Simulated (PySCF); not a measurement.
Gas-phase reaction: 2 SnH2 + 3 F2 = 2 SnHF3 + H2

Method: PySCF energies (xtb for GFN2) plus ideal-gas RRHO corrections (1 bar). † marks an energy on the PBE0/def2-TZVP geometry and frequencies; other levels use their own. MP2 freezes the core. All species are closed-shell singlets. B3LYP is the form with VWN-RPA correlation. Sn: scalar-relativistic def2 core potential, no spin-orbit coupling. SnH2, SnHF3: computed as isolated molecules; such fragments, hydroxides, amides, oligomers or adducts are transient or little studied in the gas. MP2 isn't extrapolated to the basis-set limit; its ΔH°(298 K) is -2088.4 kJ in def2-SVP and -2136.4 kJ in def2-TZVPP. The harmonic model lacks anharmonicity and excited electronic states, which grow with temperature; levels with a mode under 35 cm⁻¹ are left out.

ΔH° and ΔS° at 298 K: B3LYP/def2-TZVP† -1981 kJ, -310 J/K; GFN2-xTB -1306 kJ, -266 J/K; M06-2X/def2-TZVP† -2162 kJ, -310 J/K; MP2/def2-SVP† -2088 kJ, -310 J/K.

Task: With the heat capacities included, give log10 K (1 bar) at 500, 800, 1000, 1200, 1600 K from B3LYP/def2-TZVP†, GFN2-xTB, M06-2X/def2-TZVP†, MP2/def2-SVP†.

Result: 
```
T (K)  B3LYP/def2-TZVP†  GFN2-xTB  M06-2X/def2-TZVP†  MP2/def2-SVP†
-----  ----------------  --------  -----------------  -------------
500               190.9     122.7              209.8          202.2
800               113.7      72.0              125.5          120.7
1000               88.0      55.2               97.5           93.6
1200               70.9      44.0               78.8           75.6
1600               49.7      30.1               55.6           53.2
```
